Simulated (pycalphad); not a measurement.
Source of the numbers: pycalphad with the COST 507 light-alloy database (1999); pressure 1 atm. The database dates from 1999; later assessments differ in places, in temperatures and in the compounds included. Phase fractions are per mole of atoms.

Q: Give the equilibrium state of Ti-1.311Nb (wt.%) at 852 °C.

A: 
```
T = 1125.00 K, P = 101325 Pa, N = 1 mol of atoms
G = -53438 J/mol, H = 25868 J/mol, S = 70.49 J/(mol K)  (SER reference)
chemical potentials (J/mol): Ti -53250, Nb -80841
phase             fraction      x(Ti)      x(Nb)
HCP_A3              0.7846     0.9959     0.0041
BCC_A2              0.2154     0.9835     0.0165
```

BCC_A2 is bcc; HCP_A3 is hcp.
